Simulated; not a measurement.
DFT, PBE, plane waves, the program's default PAW files, spin-polarised: bcc Fe, atoms displaced (Fe16), 16 atoms, spin-polarised from a ferromagnetic start (3 μB on Fe). Basis and mesh were picked for this test and aren't claimed converged.

```json
{
 "cell": "5.73, 5.73, 5.73 Å; 90, 90, 90°",
 "distance_to_the_nearest_atom": "2.33 to 2.43 Å",
 "task": "single point",
 "k mesh": "4×4×4",
 "hamiltonian.xc": "pbe",
 "kind_of_files": "paw",
 "scf.occupations.method": "fermi_dirac",
 "scf.occupations.width": "0.1 eV",
 "output.forces": "true",
 "magnetization.spin_polarized": "true",
 "memory maximum (--max-ram)": "200GiB",
 "accuracy": "medium (default)",
 "basis.precision": "auto (default)",
 "basis.xc_grid": "2 (default)",
 "scf.eigensolver.kind": "auto (default)",
 "scf.convergence.dr2_threshold": "1e-07 (default)",
 "scf.lower_state_search": "light (default)",
 "k-points after symmetry (for each spin)": "36",
 "bands_at_the_start": "183",
 "electrons": "256",
 "plane waves at Γ": "3743",
 "cutoff (eV)": "420",
 "FFT grid": "40×40×40",
 "symmetry_operations": "1"
}
```

Settings of this run: scf.mixing.algorithm = broyden, scf.mixing.preconditioner = auto, scf.mixing.beta = 0.1; 88 threads.

```tsv
iteration	dr2 (eV)	Hψ
1	2.00e1	39992
2	1.25e1	16996
3	8.63e-1	20054
4	2.15e-1	22327
5	3.30e-1	24216
6	6.01e-2	24176
7	8.68e-2	20981
8	1.91e-2	20636
9	4.62e-3	21525
10	1.03e-2	17608
11	5.08e-4	22482
12	3.52e-4	22492
13	2.04e-4	14729
14	7.99e-5	22465
15	2.95e-5	22504
16	1.45e-5	22524
17	7.85e-6	21367
18	3.63e-6	22074
19	2.06e-6	22144
20	6.35e-7	22543
21	4.62e-7	22579
22	3.81e-7	13176
23	1.72e-7	22338
24	1.21e-7	18088
25	7.10e-8	22170
26	4.34e-8	22506
27	1.30e-8	22558
28	3.75e-9	22511
29	2.39e-8	35969
```

It converged after 29 SCF iterations (all cycles of the run, searches included).

**Question.** The cycle is slow. Which setting should be changed?

**Answer.** Several could match; the one computed here: scf.mixing.beta = 0.7 (16 SCF iterations (all cycles of the run, searches included)), all else kept; the first takes 12 s against 20 s on an otherwise empty node (Arm Neoverse V2). The other changes of this size gave: scf.mixing.beta = not set (23); scf.mixing.beta = 0.3 (23). With more settings changed, the fewest of all runs of this system: scf.mixing.algorithm = auto (default), scf.mixing.preconditioner = ldos, scf.mixing.beta = not set (12). The first change moves the result by: energy under 0.001 meV/atom, forces (largest component) 0.072 meV/Å, magnetization under 0.001 μB/atom, absolute magnetization under 0.001 μB/atom.

Keys are those of the program.
